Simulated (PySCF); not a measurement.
H₄O₄Zr, SMILES [OH][Zr]([OH])([OH])[OH], multiplicity 1.

The structure is a stationary point at PBE0-D3(BJ)/def2-SVP. The multiplicity is an assumed one; no other spin state was optimised. The isomer is the one that the SMILES or the coordinates give; other isomers of the formula were not compared. The def2 effective core potentials stand for the cores of Zr; spin–orbit coupling is left out. One conformer was computed; it need not be the lowest.

Method: CAM-B3LYP/def2-TZVP (PySCF).

Gas-phase values at a fixed geometry.

### Question
Estimate the frontier levels, gap, dipole moment and polarisability. (The exact figures need the calculation; the answer reports its results.)

### Answer

```yaml
highest_occupied_level: -9.96 eV
lowest_empty_level: 0.61 eV
orbital_gap: 10.56 eV
dipole_moment: 0.00 D
quadrupole, principal values (traceless, Buckingham form, about the centre of nuclear charge): 0.00, 0.00, 0.00 D·Å
mean_static_polarisability: 49.9 bohr³ (7.40 Å³)
polarisability_principal_values: 49.9, 49.9, 49.9 bohr³
```
